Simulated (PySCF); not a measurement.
Bonds broken one at a time in the series Ga F-SiH3. All species are isolated molecules in the gas phase. Strings in code marks are SMILES.

Level of theory: B3LYP-D3(BJ)/def2-TZVP in PySCF. B3LYP has the VWN-RPA correlation part, as in Gaussian. 

| species | dipole moment (D) |
|---|---|
| whole molecule (`[F][Ga]([F])[F]`) | 0.00 |
| radical fragment (`[F]`) | 0.00 |
| radical fragment (`[F][Ga][F]`) | 2.49 |
| whole molecule (`[F][Ga]([F])[SiH3]`) | 3.78 |
| radical fragment (`[SiH3]`) | 0.08 |
| whole molecule (`[F][Ga]([SiH3])[SiH3]`) | 2.20 |
| radical fragment (`[SiH3][Ga][SiH3]`) | [?] |
| whole molecule (`[SiH3][Ga]([SiH3])[SiH3]`) | [?] |

Fill in the missing entries.


- radical fragment (`[SiH3][Ga][SiH3]`), dipole moment (D): 0.51
- whole molecule (`[SiH3][Ga]([SiH3])[SiH3]`), dipole moment (D): 0.08
